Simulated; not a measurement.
# InSb in Immm

Space group Immm (No. 71); a = 4.222 Å, b = 4.352 Å, c = 6.056 Å, α = β = γ = 90.00°

| atom | site | symmetry | x | y | z |
|---|---|---|---|---|---|
| In | 2a | mmm | 0.0000 | 0.0000 | 0.0000 |
| Sb | 2c | mmm | 0.0000 | 0.0000 | 0.5000 |

In a 2×2×2 supercell of the conventional cell, repeated periodically, the In atom at (0.0000, 0.0000, 0.0000) of the first cell is replaced by Sc; no atom relaxes.

**Question.** Give the symmetry of the changed crystal and its independent sites.

**Answer.** Orthorhombic, point group mmm (order 8, from 8), Pearson symbol oP32. Geometry alone; nothing is said of energy. Sites in one of the equivalent settings:

Space group Pmmm (No. 47); a = 8.443 Å, b = 8.704 Å, c = 12.112 Å, α = β = γ = 90.00°

| atom | site | symmetry | x | y | z |
|---|---|---|---|---|---|
| Sc | 1a | mmm | 0.0000 | 0.0000 | 0.0000 |
| In | 1c | mmm | 0.0000 | 0.0000 | 0.5000 |
| In | 1e | mmm | 0.0000 | 0.5000 | 0.0000 |
| In | 1g | mmm | 0.0000 | 0.5000 | 0.5000 |
| In | 1b | mmm | 0.5000 | 0.0000 | 0.0000 |
| In | 1d | mmm | 0.5000 | 0.0000 | 0.5000 |
| In | 1f | mmm | 0.5000 | 0.5000 | 0.0000 |
| In | 1h | mmm | 0.5000 | 0.5000 | 0.5000 |
| Sb | 2q | mm2 | 0.0000 | 0.0000 | 0.2500 |
| Sb | 2r | mm2 | 0.0000 | 0.5000 | 0.2500 |
| Sb | 2s | mm2 | 0.5000 | 0.0000 | 0.2500 |
| Sb | 2t | mm2 | 0.5000 | 0.5000 | 0.2500 |
| In | 8A | 1 | 0.2500 | 0.2500 | 0.2500 |
| Sb | 4y | ..m | 0.2500 | 0.2500 | 0.0000 |
| Sb | 4z | ..m | 0.2500 | 0.2500 | 0.5000 |

Relaxed structure: r2SCAN+D4, not spin-polarised. This is a model phase: the elements were set into a structure type, and it need not exist. (spglib and pymatgen; tolerance 0.01 Å.)
